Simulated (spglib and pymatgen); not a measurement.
The cell below is in an arbitrary setting: basis, origin, orientation and order of atoms are not standard.

```yaml
crystal:
  lattice:
    - [0.00000, 4.47926, 0.00000]
    - [-4.47926, 0.00000, 0.00000]
    - [-2.23963, 2.23963, 5.19706]
  atoms:
    - { symbol: Au, position: [0.88589, 0.49525, 0.91942] }
    - { symbol: Au, position: [0.38589, 0.99525, 0.91942] }
    - { symbol: Eu, position: [0.63589, 0.74525, 0.41942] }
    - { symbol: Ge, position: [0.01747, 0.12683, 0.65626] }
    - { symbol: Ge, position: [0.25431, 0.36367, 0.18258] }
```

Question: What is the symmetry of this crystal? Give space group, standard cell and sites.

Answer: Tetragonal, point group 4/mmm, Pearson symbol tI10; the primitive cell holds 5 atoms. Sites, in one of the equivalent choices of origin:

Space group I4/mmm (No. 139); a = b = 4.479 Å, c = 10.394 Å, α = β = γ = 90.00°

```tsv
atom	site	symmetry	x	y	z
Eu	2a	4/mmm	0.0000	0.0000	0.0000
Ge	4e	4mm	0.0000	0.0000	0.3816
Au	4d	-4m2	0.0000	0.5000	0.2500
```

Structure: Materials Project mp-1068398, relaxed with DFT. By spglib and pymatgen, symprec 0.01 Å.
